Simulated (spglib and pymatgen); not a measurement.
This cell was written in a non-standard basis with a shifted origin.

```
CELL_PARAMETERS angstrom
     15.19117     3.18365    -7.52116
     -3.30388    -9.04420     4.40262
      3.05183    -8.41733    -2.27069
ATOMIC_POSITIONS crystal
  Fe 0.68265 0.76226 0.61339
  Fe 0.06505 0.64466 0.11339
  Fe 0.44745 0.02706 0.61339
  Fe 0.44745 0.52706 0.61339
  Fe 0.56505 0.14466 0.11339
  Fe 0.68265 0.26226 0.61339
  O  0.26935 0.19116 0.70639
  O  0.86075 0.37556 0.52039
  O  0.76915 0.70696 0.97759
  O  0.18115 0.71936 0.19619
  O  0.57545 0.79926 0.59259
  O  0.36095 0.16296 0.24919
  O  0.99675 0.35396 0.97759
  O  0.26935 0.91376 0.70639
  O  0.36235 0.59976 0.52039
  O  0.36095 0.58236 0.24919
  O  0.13335 0.93536 0.24919
  O  0.57545 0.03166 0.59259
  O  0.36615 0.90436 0.19619
  O  0.94895 0.56996 0.03059
  O  0.55465 0.25766 0.63419
  O  0.36235 0.87716 0.52039
  O  0.76395 0.38496 0.03059
  O  0.76915 0.12636 0.97759
  O  0.76775 0.68956 0.70639
  O  0.99675 0.93456 0.97759
  O  0.76775 0.41216 0.70639
  O  0.86075 0.09816 0.52039
  O  0.13335 0.35476 0.24919
  O  0.55465 0.49006 0.63419
  P  0.88855 0.46816 0.61339
  P  0.24155 0.32116 0.61339
  P  0.40945 0.08346 0.92459
  P  0.24155 0.82116 0.61339
  P  0.72065 0.20586 0.30219
  P  0.88855 0.96816 0.61339
  Sr 0.91525 0.09506 0.91299
  Sr 0.21485 0.19426 0.31379
```

Task: Determine the space group and list the independent atoms.

Result: Orthorhombic, point group mmm, Pearson symbol oI76; the primitive cell holds 38 atoms. Sites, in one of the equivalent choices of origin:

Space group Imma (No. 74); a = 10.5876 Å, b = 13.6154 Å, c = 6.6189 Å, α = β = γ = 90.00°

```csv
atom,site,symmetry,x,y,z
Sr,4e,mm2,0.0000,0.2500,0.3998
Fe,8g,.2.,0.2500,0.6324,0.2500
Fe,4a,2/m..,0.0000,0.0000,0.0000
P,8g,.2.,0.2500,0.0735,0.2500
P,4e,mm2,0.0000,0.7500,0.0944
O,16j,1,0.2903,0.1362,0.0679
O,8h,m..,0.0000,0.1575,0.0414
O,16j,1,0.1387,0.5008,0.2035
O,8i,.m.,0.1162,0.7500,0.2396
```

Coordinates from mp-555399 of the Materials Project (computed, not measured). Analysis: spglib and pymatgen, 0.01 Å.
